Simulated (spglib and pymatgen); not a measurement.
Space group Pnma (No. 62); a = 11.652 Å, b = 4.075 Å, c = 14.589 Å, α = β = γ = 90.00°

| atom | site | symmetry | x | y | z |
|---|---|---|---|---|---|
| Eu | 4c | .m. | 0.2360 | 0.7500 | 0.1528 |
| Bi | 4c | .m. | 0.0658 | 0.2500 | 0.3926 |
| Bi | 4c | .m. | 0.1061 | 0.2500 | 0.8995 |
| S | 4c | .m. | 0.3312 | 0.2500 | 0.0145 |
| S | 4c | .m. | 0.2626 | 0.2500 | 0.3008 |
| S | 4c | .m. | 0.0589 | 0.2500 | 0.0889 |
| S | 4c | .m. | 0.0126 | 0.2500 | 0.7137 |

Primitive lattice vectors (Å):
```
11.6519   0.0000   0.0000
 0.0000   4.0749   0.0000
 0.0000   0.0000  14.5890
```

**Question.** Give the reciprocal lattice vectors (with 2π) and the volume of the Brillouin zone.

**Answer.** rows in 1/Å:
```
0.5392  0.0000  0.0000
0.0000  1.5419  0.0000
0.0000  0.0000  0.4307
```

Zone volume 0.3581 Å⁻³.

**Question.** How many irreducible k-points remain of a Γ-centred 4×11×3 mesh, with time reversal?

**Answer.** 36 of 132.

Coordinates from mp-1192923 of the Materials Project (computed, not measured). Worked out with spglib and pymatgen to 0.01 Å.
